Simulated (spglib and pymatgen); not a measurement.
**Lu$_{2}$AlCo$_{3}$ in R-3m**

```cif
data_Al3Co9Lu6
_chemical_formula_sum 'Lu6 Al3 Co9'
_space_group_name_H-M_alt 'R-3m :H'
_space_group_IT_number 166
_space_group_name_Hall '-R 3 2"'
_cell_length_a 5.20821
_cell_length_b 5.20821
_cell_length_c 11.42128
_cell_angle_alpha 90.000
_cell_angle_beta 90.000
_cell_angle_gamma 120.000
loop_
_atom_site_label
_atom_site_type_symbol
_atom_site_symmetry_multiplicity
_atom_site_Wyckoff_symbol
_atom_site_fract_x
_atom_site_fract_y
_atom_site_fract_z
_atom_site_occupancy
Lu1 Lu 6 c 0.00000 0.00000 0.37115 1
Al1 Al 3 a 0.00000 0.00000 0.00000 1
Co1 Co 9 d 0.50000 0.50000 0.50000 1
```

Q: Decompose the zone-centre vibrations into irreducible representations and say which are IR or Raman active.

A: Point group -3m, 6 atoms in the primitive cell, 18 modes. Γ = A1g + Eg + A1u + 4A2u + 5Eu. Acoustic: A2u + Eu. IR active: 3A2u + 4Eu. Raman active: A1g + Eg. Silent: A1u. (Labels as in phonopy's character tables, standard setting.)

Q: Can this crystal be polar, piezoelectric or chiral, and how many independent tensor components has it?

A: 
| Item | Result |
|---|---|
| Point group | -3m |
| Centre of inversion | yes |
| Chiral (Sohncke) group | no |
| Spontaneous polarisation | forbidden |
| Dielectric tensor | 2 independent; non-zero ε11, ε22, ε33 |
| Piezoelectric tensor | all zero |
| Elastic tensor | 6 independent; non-zero C11, C12, C13, C14, C22, C23, C24, C33, C44, C55, C56, C66 |

(Cartesian frame: a along x, b in the xy plane; Voigt indices.)

The structure is the DFT-relaxed one (GGA, GGA+U or r2SCAN) of Materials Project entry mp-1222339. Worked out with spglib and pymatgen to 0.01 Å.
